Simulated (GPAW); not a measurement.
# 1T-HgClI monolayer in an electric field

Aim: the dipole that a field along the normal induces in 1T-HgClI monolayer.

Main program and level: GPAW 26.7.0; GPAW, PAW setups; layer in a repeated cell with vacuum, relaxation of atoms and in-plane cell, in the first sound run; inputs show where later runs differ.

## 1. Set-up

The cell holds 3 atoms: 1 I, 1 Hg and 1 Cl. Its edges and angles: a = 3.451 Å, b = 3.451 Å, c = 20.906 Å, α = 90.0°, β = 90.0°, γ = 120.0°. Vacuum lies along c.

## 2. Relaxation

Forces are removed first; all later runs use this geometry.

The input, run.py:

```python
import json
import numpy as np
from ase import Atoms
from ase.filters import FrechetCellFilter
from ase.optimize import BFGS
from gpaw import GPAW, PW

slab = Atoms(
    ['I', 'Hg', 'Cl'],
    positions=[
        [1.72541, 0.99616, 9.00000],
        [0.00000, 0.00000, 10.76848],
        [-0.00000, 1.99233, 11.90561]],
    cell=[[3.45081, 0.0, 0.0], [-1.72541, 2.98849, 0.0], [0.0, 0.0, 20.9056]],
    pbc=[True, True, True])

slab.calc = GPAW(mode=PW(600), xc='PBE', kpts={'size': (9, 9, 1), 'gamma': True},
                 occupations={'name': 'fermi-dirac', 'width': 0.05}, nbands='160%',
                 convergence={'density': 1e-05}, maxiter=200,
                 symmetry={'tolerance': 1e-3}, txt='slab.txt')
result = {}
# The in-plane cell is free; stress needs a cell that repeats along all three vectors
path = []
opt = BFGS(FrechetCellFilter(slab, mask=[1, 1, 0, 0, 0, 1]), maxstep=0.2)
opt.attach(lambda: path.append((slab.get_potential_energy(), slab.positions.tolist(), slab.get_forces().tolist())))
result['relaxed'] = bool(opt.run(fmax=0.02, steps=45))
result['path'] = path
result['cell'] = slab.cell.tolist()
print('in-plane lattice', slab.cell.cellpar().round(4)[[0, 1, 5]])
energy = slab.get_potential_energy()
fermi = slab.calc.get_fermi_level()
v = slab.calc.get_electrostatic_potential().mean((0, 1)) - fermi
n = slab.calc.get_pseudo_density().mean((0, 1))
L = slab.cell[2, 2]
z = np.arange(len(v)) * L / len(v)
low, high = slab.positions[:, 2].min(), slab.positions[:, 2].max()
below, above = np.interp([low - 6.8, high + 6.8], z, v)
slopes = [np.interp(x, z, np.gradient(v, z)) for x in (low - 6.8, high + 6.8)]
eps = np.array([[slab.calc.get_eigenvalues(k, s) for k in range(len(slab.calc.get_ibz_k_points()))]
                for s in range(slab.calc.get_number_of_spins())]) - fermi
top, bottom = eps[eps < 0].max(), eps[eps > 0].min()
dipole = slab.get_dipole_moment()[2]
print(f'energy {energy:.4f} eV, Fermi level {fermi:.4f} eV, dipole {dipole:.5f} e A')
print(f'potential 6.8 A off the faces, from the Fermi level: lower {below:.4f} eV, upper {above:.4f} eV')
print(f'slope of the potential there: lower {slopes[0]:.5f}, upper {slopes[1]:.5f} eV/A')
print(f'nearest levels on the mesh: {top:.4f} and {bottom:.4f} eV')
print('magnetic moment', round(slab.get_magnetic_moment(), 3))
result.update(energy=energy, fermi=fermi, dipole=dipole, below=below, above=above, slopes=slopes, edges=[top, bottom],
              z=z.tolist(), v=v.tolist(), n=n.tolist(), positions=slab.positions.tolist(),
              forces=slab.get_forces(apply_constraint=False).tolist(), moments=slab.get_magnetic_moments().tolist())
json.dump(result, open('result.json', 'w'))
```

Run with:

```sh
$ OMP_NUM_THREADS=1 OPENBLAS_NUM_THREADS=1 python run.py
```

The program printed:

```text
Step          Energy          fmax
BFGS:    0       -1.012273        7.917185
BFGS:    1       -3.287342        4.880391
BFGS:    2       -4.944377        1.920463
BFGS:    3       -5.275550        0.863000
BFGS:    4       -5.346271        0.374279
BFGS:    5       -5.358569        0.391111
BFGS:    6       -5.368744        0.432160
BFGS:    7       -5.389421        0.431005
BFGS:    8       -5.416373        0.362460
BFGS:    9       -5.439011        0.221884
BFGS:   10       -5.446208        0.104056
BFGS:   11       -5.446891        0.089395
BFGS:   12       -5.447059        0.070979
BFGS:   13       -5.447281        0.041636
BFGS:   14       -5.447493        0.013115
in-plane lattice [  4.21   4.21 120.  ]
energy -5.4475 eV, Fermi level -2.9560 eV, dipole -0.08632 e A
potential 6.8 A off the faces, from the Fermi level: lower 5.5157 eV, upper 5.7171 eV
slope of the potential there: lower -0.04874, upper -0.04871 eV/A
nearest levels on the mesh: -0.8444 and 0.7941 eV
magnetic moment 0.0
```

The job ended after 17 min (1 thread of Arm Neoverse V1, shared host; peak memory 0.49 GiB).

Numbers from this step:

```yaml
dipole_along_the_normal: -0.08632 e·Å
levels_nearest_the_fermi_level_on_the_mesh: -0.8444, 0.7941 eV from the Fermi level
```

Table of electrostatic potential energy of an electron (without an applied field's), less the Fermi level, planar mean by z:

z (Å), electrostatic potential energy of an electron (without an applied field's), less the Fermi level, planar mean (eV) and a bar from the least value:
```
        0        5.6 ##############################
        1        5.6 #############################
        2        5.5 #############################
        3        5.5 #############################
        4        5.4 #############################
        5        5.4 #############################
        6        5.3 #############################
        7        5.1 #############################
        8        1.7 #######################
        9      -13.2 
       10       -2.1 #################
       11       -7.2 #########
       12       -8.6 #######
       13        4.6 ############################
       14        5.9 ##############################
       15        5.9 ##############################
       16        5.9 ##############################
       17        5.8 ##############################
       18        5.8 ##############################
       19        5.7 ##############################
       20        5.7 ##############################
```

Table of pseudo valence density, planar mean by z:

```tsv
z (Å)	pseudo valence density, planar mean (e/Å³)
5	2.4e-5
6	4.7e-4
7	0.00918
8	0.143
9	0.150
10	0.332
11	0.851
12	0.315
13	0.0877
14	0.00320
15	1.2e-4
```

The relaxation lowered the energy of the cell by 4.44 eV (energies extrapolated to zero smearing; the optimiser's log prints free energies). The largest force left on a free atom is 0.010 eV/Å.

## 3. The slab's potential

With the geometry fixed, the planar mean of the potential gives the vacuum level on each side.

This step: GPAW, PAW setups; slab in vacuum (GPAW 26.7.0).

The cell differs from the one that the last finished run ended in (c 20.906 → 21.172 Å).

run.py, as its differences from that of step 2:

```diff
@@ -3,4 +3,2 @@
 from ase import Atoms
-from ase.filters import FrechetCellFilter
-from ase.optimize import BFGS
 from gpaw import GPAW, PW
@@ -10,21 +8,14 @@
     positions=[
-        [1.72541, 0.99616, 9.00000],
-        [0.00000, 0.00000, 10.76848],
-        [-0.00000, 1.99233, 11.90561]],
-    cell=[[3.45081, 0.0, 0.0], [-1.72541, 2.98849, 0.0], [0.0, 0.0, 20.9056]],
-    pbc=[True, True, True])
+        [2.10502, 1.21533, 9.00000],
+        [-0.00000, -0.00000, 10.79079],
+        [0.00000, 2.43067, 12.17149]],
+    cell=[[4.21003, 0.0, 0.0], [-2.10502, 3.646, 0.0], [0.0, 0.0, 21.1715]],
+    pbc=[True, True, False])
 
-slab.calc = GPAW(mode=PW(600), xc='PBE', kpts={'size': (9, 9, 1), 'gamma': True},
+slab.calc = GPAW(mode=PW(400), xc='PBE', kpts={'size': (9, 9, 1), 'gamma': True},
                  occupations={'name': 'fermi-dirac', 'width': 0.05}, nbands='160%',
                  convergence={'density': 1e-05}, maxiter=200,
+                 poissonsolver={'dipolelayer': 'xy'},
                  symmetry={'tolerance': 1e-3}, txt='slab.txt')
 result = {}
-# The in-plane cell is free; stress needs a cell that repeats along all three vectors
-path = []
-opt = BFGS(FrechetCellFilter(slab, mask=[1, 1, 0, 0, 0, 1]), maxstep=0.2)
-opt.attach(lambda: path.append((slab.get_potential_energy(), slab.positions.tolist(), slab.get_forces().tolist())))
-result['relaxed'] = bool(opt.run(fmax=0.02, steps=45))
-result['path'] = path
-result['cell'] = slab.cell.tolist()
-print('in-plane lattice', slab.cell.cellpar().round(4)[[0, 1, 5]])
 energy = slab.get_potential_energy()
```

The program printed:

```text
energy -5.3609 eV, Fermi level -3.0034 eV, dipole -0.06670 e A
potential 6.8 A off the faces, from the Fermi level: lower 5.2399 eV, upper 6.0268 eV
slope of the potential there: lower -0.00002, upper 0.00004 eV/A
nearest levels on the mesh: -0.8468 and 0.7962 eV
magnetic moment 0.0
```

It took 40 s on 1 thread; peak memory 0.23 GiB.

This step gave:

```yaml
dipole_along_the_normal: -0.06670 e·Å
levels_nearest_the_fermi_level_on_the_mesh: -0.8468, 0.7962 eV from the Fermi level
upper_work_function: 6.027 eV
lower_work_function: 5.240 eV
upper_ionisation_energy: 6.874 eV
```

The electrostatic potential energy of an electron (without an applied field's), less the Fermi level, planar mean by z:

```tsv
z (Å)	electrostatic potential energy of an electron (without an applied field's), less the Fermi level, planar mean (eV)
0	5.63
1	5.24
2	5.24
3	5.24
4	5.24
5	5.24
6	5.23
7	5.10
8	2.57
9	-13.6
10	-1.60
11	-8.45
12	-7.54
13	4.06
14	5.95
15	6.02
16	6.03
17	6.03
18	6.03
19	6.03
20	6.03
21	5.83
```

The pseudo valence density, planar mean by z:

```tsv
z (Å)	pseudo valence density, planar mean (e/Å³)
5	1.8e-5
6	3.7e-4
7	0.00717
8	0.114
9	0.139
10	0.300
11	1.02
12	0.337
13	0.116
14	0.00441
15	1.7e-4
16	5.5e-6
```

The layer is gapped, so the Fermi level lies somewhere inside the gap, set by smearing and numerics, and these work functions are no property of the material; the band edges below the vacuum level are. The potential is flat to 4.1e-5 eV/Å where it is read, so the vacuum is wide enough.

## 4. In a field

A uniform field along the normal polarises the slab; the atoms stay fixed, so this is the electronic response alone.

run.py, as its differences from that of step 3:

```diff
@@ -4,2 +4,3 @@
 from gpaw import GPAW, PW
+from gpaw.external import ConstantElectricField
 
@@ -18,2 +19,3 @@
                  poissonsolver={'dipolelayer': 'xy'},
+                 external=ConstantElectricField(-0.2, [0, 0, 1]),
                  symmetry={'tolerance': 1e-3}, txt='slab.txt')
```

The program printed:

```text
energy -5.3823 eV, Fermi level -2.9528 eV, dipole -0.14788 e A
potential 6.8 A off the faces, from the Fermi level: lower 4.7002 eV, upper 6.4434 eV
slope of the potential there: lower -0.00003, upper 0.00005 eV/A
nearest levels on the mesh: -0.8341 and 0.7842 eV
magnetic moment 0.0
```

It took 2.5 min on 1 thread; peak memory 0.37 GiB.

Numbers from this step:

```
dipole along the normal                                         : -0.1479 e·Å
levels nearest the Fermi level on the mesh                      : -0.8341, 0.7842 eV from the Fermi level
potential below the slab, the applied field's own ramp left out : 4.700 eV from the Fermi level
potential above the slab, the applied field's own ramp left out : 6.443 eV from the Fermi level
```

Table of electrostatic potential energy of an electron (without an applied field's), less the Fermi level, planar mean by z:

```tsv
z (Å)	electrostatic potential energy of an electron (without an applied field's), less the Fermi level, planar mean (eV)
0.0	5.57
0.5	4.70
1.0	4.70
1.5	4.70
2.0	4.70
2.5	4.70
3.0	4.70
3.5	4.70
4.0	4.70
4.5	4.70
5.0	4.70
5.5	4.70
6.0	4.69
6.5	4.67
7.0	4.57
7.5	4.11
8.0	2.11
8.5	-5.17
9.0	-13.9
9.5	-5.98
10.0	-1.72
10.5	-7.38
11.0	-8.39
11.5	-2.57
12.0	-7.31
12.5	-2.72
13.0	4.43
13.5	6.06
14.0	6.37
14.5	6.43
15.0	6.44
15.5	6.44
16.0	6.44
16.5	6.44
17.0	6.44
17.5	6.44
18.0	6.44
18.5	6.44
19.0	6.44
19.5	6.44
20.0	6.44
20.5	6.44
21.0	6.00
```

Force by atom:

```tsv
atom	x (eV/Å)	y (eV/Å)	z (eV/Å)	size
I1	0.0000	0.0000	0.0251	0.0251
Hg2	0.0000	0.0000	-0.0698	0.0698
Cl3	0.0000	0.0000	0.0450	0.0450
```

The dipole is now -0.148 e Å, against -0.067 in the run without a field.

## 5. Field on

run.py, as its differences from that of step 4:

```diff
@@ -19,3 +19,3 @@
                  poissonsolver={'dipolelayer': 'xy'},
-                 external=ConstantElectricField(-0.2, [0, 0, 1]),
+                 external=ConstantElectricField(-0.1, [0, 0, 1]),
                  symmetry={'tolerance': 1e-3}, txt='slab.txt')
```

The program printed:

```text
energy -5.3696 eV, Fermi level -2.9781 eV, dipole -0.10733 e A
potential 6.8 A off the faces, from the Fermi level: lower 4.9699 eV, upper 6.2351 eV
slope of the potential there: lower -0.00003, upper 0.00005 eV/A
nearest levels on the mesh: -0.8400 and 0.7908 eV
magnetic moment 0.0
```

Elapsed: 2.5 min, on 1 thread; peak memory 0.37 GiB.

Numbers from this step:

| Property | Result |
| --- | --- |
| dipole along the normal | -0.1073 e·Å |
| levels nearest the Fermi level on the mesh | -0.8400, 0.7908 eV from the Fermi level |
| potential below the slab, the applied field's own ramp left out | 4.970 eV from the Fermi level |
| potential above the slab, the applied field's own ramp left out | 6.235 eV from the Fermi level |

The electrostatic potential energy of an electron (without an applied field's), less the Fermi level, planar mean by z:

z (Å), electrostatic potential energy of an electron (without an applied field's), less the Fermi level, planar mean (eV) and a bar from the least value:
```
      0.0        5.6 #############################
      0.5        5.0 ############################
      1.0        5.0 ############################
      1.5        5.0 ############################
      2.0        5.0 ############################
      2.5        5.0 ############################
      3.0        5.0 ############################
      3.5        5.0 ############################
      4.0        5.0 ############################
      4.5        5.0 ############################
      5.0        5.0 ############################
      5.5        5.0 ############################
      6.0        5.0 ############################
      6.5        4.9 ############################
      7.0        4.8 ############################
      7.5        4.4 ###########################
      8.0        2.3 ########################
      8.5       -5.0 #############
      9.0      -13.7 
      9.5       -5.9 ############
     10.0       -1.7 ##################
     10.5       -7.4 ##########
     11.0       -8.4 ########
     11.5       -2.6 #################
     12.0       -7.4 #########
     12.5       -2.9 ################
     13.0        4.2 ###########################
     13.5        5.9 #############################
     14.0        6.2 ##############################
     14.5        6.2 ##############################
     15.0        6.2 ##############################
     15.5        6.2 ##############################
     16.0        6.2 ##############################
     16.5        6.2 ##############################
     17.0        6.2 ##############################
     17.5        6.2 ##############################
     18.0        6.2 ##############################
     18.5        6.2 ##############################
     19.0        6.2 ##############################
     19.5        6.2 ##############################
     20.0        6.2 ##############################
     20.5        6.2 ##############################
     21.0        5.9 ##############################
```

The dipole is now -0.107 e Å, against -0.067 in the run without a field.

## 6. Field on

run.py, as its differences from that of step 5:

```diff
@@ -19,3 +19,3 @@
                  poissonsolver={'dipolelayer': 'xy'},
-                 external=ConstantElectricField(-0.1, [0, 0, 1]),
+                 external=ConstantElectricField(-0.05, [0, 0, 1]),
                  symmetry={'tolerance': 1e-3}, txt='slab.txt')
```

The program printed:

```text
energy -5.3647 eV, Fermi level -2.9908 eV, dipole -0.08705 e A
potential 6.8 A off the faces, from the Fermi level: lower 5.1049 eV, upper 6.1310 eV
slope of the potential there: lower -0.00003, upper 0.00005 eV/A
nearest levels on the mesh: -0.8433 and 0.7937 eV
magnetic moment 0.0
```

It took 2.5 min on 1 thread; peak memory 0.37 GiB.

## 7. In a field

run.py, as its differences from that of step 6:

```diff
@@ -19,3 +19,3 @@
                  poissonsolver={'dipolelayer': 'xy'},
-                 external=ConstantElectricField(-0.05, [0, 0, 1]),
+                 external=ConstantElectricField(0.05, [0, 0, 1]),
                  symmetry={'tolerance': 1e-3}, txt='slab.txt')
```

The program printed:

```text
energy -5.3580 eV, Fermi level -3.0161 eV, dipole -0.04645 e A
potential 6.8 A off the faces, from the Fermi level: lower 5.3753 eV, upper 5.9228 eV
slope of the potential there: lower -0.00003, upper 0.00005 eV/A
nearest levels on the mesh: -0.8504 and 0.7985 eV
magnetic moment 0.0
```

Elapsed: 2.5 min, on 1 thread; peak memory 0.37 GiB.

## 8. Field on

run.py, as its differences from that of step 7:

```diff
@@ -19,3 +19,3 @@
                  poissonsolver={'dipolelayer': 'xy'},
-                 external=ConstantElectricField(0.05, [0, 0, 1]),
+                 external=ConstantElectricField(0.1, [0, 0, 1]),
                  symmetry={'tolerance': 1e-3}, txt='slab.txt')
```

The program printed:

```text
energy -5.3562 eV, Fermi level -3.0303 eV, dipole -0.02614 e A
potential 6.8 A off the faces, from the Fermi level: lower 5.5123 eV, upper 5.8203 eV
slope of the potential there: lower -0.00003, upper 0.00005 eV/A
nearest levels on the mesh: -0.8527 and 0.8020 eV
magnetic moment 0.0
```

Run time: 2.5 min. Hardware: 1 thread; peak memory 0.37 GiB.

Electrostatic potential energy of an electron (without an applied field's), less the Fermi level, planar mean against z:

```tsv
z (Å)	electrostatic potential energy of an electron (without an applied field's), less the Fermi level, planar mean (eV)
0.0	5.67
0.5	5.51
1.0	5.51
1.5	5.51
2.0	5.51
2.5	5.51
3.0	5.51
3.5	5.51
4.0	5.51
4.5	5.51
5.0	5.51
5.5	5.51
6.0	5.50
6.5	5.48
7.0	5.36
7.5	4.87
8.0	2.81
8.5	-4.58
9.0	-13.4
9.5	-5.66
10.0	-1.55
10.5	-7.35
11.0	-8.48
11.5	-2.79
12.0	-7.65
12.5	-3.18
13.0	3.88
13.5	5.46
14.0	5.75
14.5	5.81
15.0	5.82
15.5	5.82
16.0	5.82
16.5	5.82
17.0	5.82
17.5	5.82
18.0	5.82
18.5	5.82
19.0	5.82
19.5	5.82
20.0	5.82
20.5	5.82
21.0	5.74
```

The dipole is now -0.0261 e Å, against -0.067 in the run without a field.

## 9. Field on

run.py, as its differences from that of step 8:

```diff
@@ -19,3 +19,3 @@
                  poissonsolver={'dipolelayer': 'xy'},
-                 external=ConstantElectricField(0.1, [0, 0, 1]),
+                 external=ConstantElectricField(0.2, [0, 0, 1]),
                  symmetry={'tolerance': 1e-3}, txt='slab.txt')
```

The program printed:

```text
energy -5.3556 eV, Fermi level -3.0574 eV, dipole 0.01453 e A
potential 6.8 A off the faces, from the Fermi level: lower 5.7854 eV, upper 5.6140 eV
slope of the potential there: lower -0.00003, upper 0.00005 eV/A
nearest levels on the mesh: -0.8592 and 0.8068 eV
magnetic moment 0.0
```

The job ended after 2.6 min (1 thread; peak memory 0.37 GiB).

The dipole is now 0.0145 e Å, against -0.067 in the run without a field.

(Continued in part 2 of 2.)

[Logs are printed without paths, hosts, clocks, repeated set-up lines and the standing remarks that a program may print on its own settings, such as how far it seeks lower states.]

[Hosts, paths, dates, database ids (printed as entryN), source tags and the programs' standing remarks are cut or masked in the printed files.]
